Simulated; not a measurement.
# Convergence test for FeNi3 (Pm-3m, 4 atoms in the cell)

```xyz
4
Lattice="3.5343 0.0000 0.0000 0.0000 3.5343 0.0000 0.0000 0.0000 3.5343" Properties=species:S:1:pos:R:3 pbc="T T T"
Fe     0.0000     0.0000     0.0000
Ni     0.0000     1.7671     1.7671
Ni     1.7671     0.0000     1.7671
Ni     1.7671     1.7671     0.0000
```
Moments meant for the start (each program seeds them in its own way; μB, in the order of the atoms Fe Ni Ni Ni): 4.0 2.0 2.0 2.0.

Level of theory: PBE, harder PAW files (source: dft) (plane waves).

The starting cell comes from a database of computed structures (which also holds hypothetical and non-ambient phases and stackings), without a prior relaxation at this level. Its lattice was rescaled by a random factor within 2.5 % of one. The magnetic order is the one reached from the typed start; others were not searched systematically. The program's pressure includes its estimate of the finite-basis (Pulay) stress.

Held fixed: kpoints.mp_grid.grid = 12 12 12; hamiltonian.xc = pbe; hamiltonian.pseudopotentials = {kind: paw, source: dft}; magnetization.spin_polarized = true; scf.occupations.method = cold; scf.occupations.width = 0.2 eV.

ΔF is the free energy per atom less that of the last row (1840 eV).

The first pressure column holds the program's estimate of the finite-basis (Pulay) stress, which hides part of the cutoff error; the other is without it.

| basis.ecutwfc | ΔF (meV/atom) | pressure (GPa) | size of the net moment (μB/atom) | pressure at a fixed set of plane waves (GPa) | plane waves | iterations | rough core time (s) |
|---|---|---|---|---|---|---|---|
| 370 eV | 18018.2 | -16.37 | 1.13 | -1177.85 | 739 | 17 | 20 |
| 460 eV | 3472.5 | 10.99 | 1.22 | -283.63 | 1021 | 15 | 30 |
| 550 eV | 626.2 | -0.03 | 1.21 | -64.36 | 1309 | 15 | 30 |
| 645 eV | 86.9 | 1.64 | 1.21 | -10.64 | 1647 | 15 | 40 |
| 735 eV | 8.9 | 1.66 | 1.21 | -0.09 | 2007 | 15 | 40 |
| 830 eV | 0.71 | 1.63 | 1.21 | 1.51 | 2373 | 15 | 50 |
| 920 eV | 0.33 | 1.63 | 1.21 | 1.62 | 2801 | 15 | 60 |
| 1060 eV | 0.23 | 1.63 | 1.21 | 1.62 | 3431 | 15 | 70 |
| 1195 eV | 0.16 | 1.63 | 1.21 | 1.62 | 4139 | 15 | 80 |
| 1380 eV | 0.10 | 1.63 | 1.21 | 1.63 | 5137 | 15 | 100 |
| 1610 eV | 0.04 | 1.63 | 1.21 | 1.63 | 6451 | 15 | 100 |
| 1840 eV | 0.00 | 1.63 | 1.21 | 1.63 | 7881 | 15 | 200 |

Pressure within 0.1 GPa of the last row: from basis.ecutwfc = 645 eV on; the one before it is off by 1.7 GPa. The value it settles on is 1.63 GPa at this level of theory and with the other settings as held.

Energy within 2 meV/atom of the last row: from basis.ecutwfc = 830 eV on; the one before it is off by 8.9 meV/atom.

Keys are those of the program.
